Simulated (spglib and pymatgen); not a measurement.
Gd4MgRu: one structure

An unreduced description of a crystal follows.

```cif
data_Gd16Mg4Ru4
_chemical_formula_sum 'Gd16 Mg4 Ru4'
_space_group_name_H-M_alt 'P 1'
_space_group_IT_number 1
_cell_length_a 9.79727
_cell_length_b 13.85543
_cell_length_c 9.79726
_cell_angle_alpha 135.000
_cell_angle_beta 60.000
_cell_angle_gamma 90.000
loop_
_space_group_symop_operation_xyz
  'x, y, z'
loop_
_atom_site_label
_atom_site_type_symbol
_atom_site_fract_x
_atom_site_fract_y
_atom_site_fract_z
_atom_site_occupancy
Gd1 Gd 0.73738 0.38308 0.42803 1
Gd2 Gd 0.67458 0.91448 0.18049 1
Gd3 Gd 0.04772 0.54134 0.43421 1
Gd4 Gd 0.04772 0.54134 0.80735 1
Gd5 Gd 0.73738 0.38308 0.80735 1
Gd6 Gd 0.54772 0.79016 0.43185 1
Gd7 Gd 0.04772 0.91448 0.18049 1
Gd8 Gd 0.54772 0.16566 0.80735 1
Gd9 Gd 0.54772 0.79016 0.80735 1
Gd10 Gd 0.35806 0.76240 0.18667 1
Gd11 Gd 0.35806 0.38308 0.80735 1
Gd12 Gd 0.17222 0.16566 0.18285 1
Gd13 Gd 0.92322 0.79016 0.43185 1
Gd14 Gd 0.54772 0.16566 0.18285 1
Gd15 Gd 0.42086 0.54134 0.43421 1
Gd16 Gd 0.04772 0.91448 0.80735 1
Mg1 Mg 0.88936 0.46545 0.12407 1
Mg2 Mg 0.20608 0.14873 0.80735 1
Mg3 Mg 0.88936 0.14873 0.80735 1
Mg4 Mg 0.20608 0.14873 0.49063 1
Ru1 Ru 0.32570 0.58892 0.25139 1
Ru2 Ru 0.32570 0.58892 0.80735 1
Ru3 Ru 0.76974 0.14488 0.36331 1
Ru4 Ru 0.76974 0.58892 0.80735 1
```

### Question
What is the symmetry of this crystal? Give space group, standard cell and sites.

### Answer
Cubic, point group -43m, Pearson symbol cF96; the primitive cell holds 24 atoms. Sites, in one of the equivalent choices of origin:

Space group F-43m (No. 216); a = b = c = 13.8554 Å, α = β = γ = 90.00°

```csv
atom,site,symmetry,x,y,z
Gd,16e,.3m,0.3448,0.3448,0.3448
Gd,24f,2.mm,0.0000,0.0000,0.1866
Gd,24g,2.mm,0.2500,0.2500,0.5623
Mg,16e,.3m,0.5792,0.5792,0.5792
Ru,16e,.3m,0.1390,0.1390,0.1390
```

The structure is the DFT-relaxed one (GGA, GGA+U or r2SCAN) of Materials Project entry mp-1213042. By spglib and pymatgen, symprec 0.01 Å.
